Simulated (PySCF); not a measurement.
Gas-phase reaction: 2 AlF2OH + 2 Al = 2 AlF2 + 2 AlO + H2

Computed with PySCF and rigid-rotor harmonic-oscillator thermochemistry at 1 bar. † marks an energy on the PBE0/def2-TZVP geometry and frequencies; other levels use their own. Open shells (unrestricted): Al (multiplicity 2), AlF2 (multiplicity 2), AlO (multiplicity 2); the rest are closed-shell singlets. Spin-orbit splitting is ignored; it lowers the true energy and changes the entropy of Al. B3LYP is the form with VWN-RPA correlation. AlF2OH: computed as isolated molecules; such fragments, hydroxides, amides, oligomers or adducts are transient or little studied in the gas.

```tsv
level	ΔH°(298 K), kJ
B3LYP/def2-TZVP†	439
PBE/def2-SVP	414
PBE/def2-TZVP†	___
PBE0/def2-SVP†	504
r2SCAN/def2-TZVP†	___
```

**Question.** Some entries are withheld; supply them.

**Answer.** 
- PBE/def2-TZVP†, ΔH°(298 K), kJ: 389
- r2SCAN/def2-TZVP†, ΔH°(298 K), kJ: 415
